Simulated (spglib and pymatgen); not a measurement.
Total pair distribution g(r) of the ideal crystal, all pairs weighted alike, broadened by a Gaussian of σ = 0.08 Å:

```json
[
 {"r (Å)": "2.4", "g(r)": "0.00"},
 {"r (Å)": "2.5", "g(r)": "0.05"},
 {"r (Å)": "2.6", "g(r)": "0.48"},
 {"r (Å)": "2.7", "g(r)": "1.80"},
 {"r (Å)": "2.8", "g(r)": "4.83"},
 {"r (Å)": "2.9", "g(r)": "4.13"},
 {"r (Å)": "3.0", "g(r)": "1.26"},
 {"r (Å)": "3.1", "g(r)": "1.46"},
 {"r (Å)": "3.2", "g(r)": "1.10"},
 {"r (Å)": "3.3", "g(r)": "0.45"},
 {"r (Å)": "3.4", "g(r)": "1.67"},
 {"r (Å)": "3.5", "g(r)": "3.01"},
 {"r (Å)": "3.6", "g(r)": "1.74"},
 {"r (Å)": "3.7", "g(r)": "0.28"},
 {"r (Å)": "3.8", "g(r)": "0.01"},
 {"r (Å)": "3.9", "g(r)": "0.00"},
 {"r (Å)": "4.0", "g(r)": "0.00"},
 {"r (Å)": "4.1", "g(r)": "0.00"},
 {"r (Å)": "4.2", "g(r)": "0.00"},
 {"r (Å)": "4.3", "g(r)": "0.00"},
 {"r (Å)": "4.4", "g(r)": "0.00"},
 {"r (Å)": "4.5", "g(r)": "0.03"},
 {"r (Å)": "4.6", "g(r)": "0.67"},
 {"r (Å)": "4.7", "g(r)": "3.33"},
 {"r (Å)": "4.8", "g(r)": "3.60"},
 {"r (Å)": "4.9", "g(r)": "0.98"},
 {"r (Å)": "5.0", "g(r)": "0.46"},
 {"r (Å)": "5.1", "g(r)": "0.37"},
 {"r (Å)": "5.2", "g(r)": "0.71"},
 {"r (Å)": "5.3", "g(r)": "1.42"},
 {"r (Å)": "5.4", "g(r)": "2.48"},
 {"r (Å)": "5.5", "g(r)": "1.90"},
 {"r (Å)": "5.6", "g(r)": "0.36"},
 {"r (Å)": "5.7", "g(r)": "0.01"},
 {"r (Å)": "5.8", "g(r)": "0.00"},
 {"r (Å)": "5.9", "g(r)": "0.06"},
 {"r (Å)": "6.0", "g(r)": "0.62"}
]
```

Task: To which candidate does the pair distribution belong?
A. MnFeSn4, I422 (No. 97), a = b = 6.7039 Å, c = 5.3764 Å, α = β = γ = 90.00°
B. Pr(MnSn)6, Immm (No. 71), a = 5.5138 Å, b = 9.1605 Å, c = 28.5851 Å, α = β = γ = 90.00°
C. Pr6Fe13Sn, I4/mcm (No. 140), a = b = 8.0756 Å, c = 23.7423 Å, α = β = γ = 90.00°
D. FeCoSn2, P2/m (No. 10), a = 5.1683 Å, b = 4.3337 Å, c = 9.3914 Å, α = γ = 90.00°, β = 90.44°

Result: A, MnFeSn4, I422 (No. 97), a = b = 6.7039 Å, c = 5.3764 Å, α = β = γ = 90.00°

Other candidates: Pr6Fe13Sn, DFT-relaxed, Materials Project mp-1197173; Pr(MnSn)6, DFT-relaxed, Materials Project mp-1196809; FeCoSn2, DFT-relaxed, Materials Project mp-1225200.

Structure: Materials Project mp-1221751, relaxed with DFT. Analysis: spglib and pymatgen, 0.01 Å.
